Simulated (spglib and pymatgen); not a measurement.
## CoNiS₄ in P2₁/c

```cif
data_Co2Ni2S8
_chemical_formula_sum 'Co2 Ni2 S8'
_space_group_name_H-M_alt 'P21/c'
_space_group_IT_number 14
_space_group_name_Hall '-P 2ybc'
_cell_length_a 5.58537
_cell_length_b 5.56688
_cell_length_c 5.55919
_cell_angle_alpha 90.000
_cell_angle_beta 90.359
_cell_angle_gamma 90.000
loop_
_space_group_symop_operation_xyz
  'x, y, z'
  '-x, -y, -z'
  '-x, y+1/2, -z+1/2'
  'x, -y+1/2, z+1/2'
loop_
_atom_site_label
_atom_site_type_symbol
_atom_site_symmetry_multiplicity
_atom_site_Wyckoff_symbol
_atom_site_fract_x
_atom_site_fract_y
_atom_site_fract_z
_atom_site_occupancy
Co1 Co 2 d 0.50000 0.00000 0.50000 1
Ni1 Ni 2 a 0.00000 0.00000 0.00000 1
S1 S 4 e 0.11390 0.10629 0.39376 1
S2 S 4 e 0.60560 0.11461 0.11474 1
```

**Question.** How many optical modes are there at Γ, of which symmetry, and which show in IR and Raman spectra?

**Answer.** Point group 2/m, 12 atoms in the primitive cell, 36 modes. Γ = 6Ag + 6Bg + 12Au + 12Bu. Acoustic: Au + 2Bu. IR active: 11Au + 10Bu. Raman active: 6Ag + 6Bg. Silent: none. (Labels as in phonopy's character tables, standard setting.)

Structure: Materials Project mp-1226064, relaxed with DFT. Worked out with spglib and pymatgen to 0.01 Å.
